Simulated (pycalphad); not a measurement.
Source of the numbers: pycalphad with the COST 507 light-alloy database (1999); pressure 1 atm. These are 1990s assessments: newer ones move some temperatures and phases. Kinetics are ignored, which matters at the lower temperatures.

## Mn-19.78Al (at.%): equilibrium cooling sequence

| T (K) | phases above | phases below |
|---|---|---|
| 1582.0 | liquid | bcc + liquid |
| 1581.7 | bcc + liquid | bcc |
| 1302.1 | bcc | bcc + β-Mn |
| 1299.6 | bcc + β-Mn | β-Mn |

Changes were sought between steps of 75 K, so a narrower field can be missed.
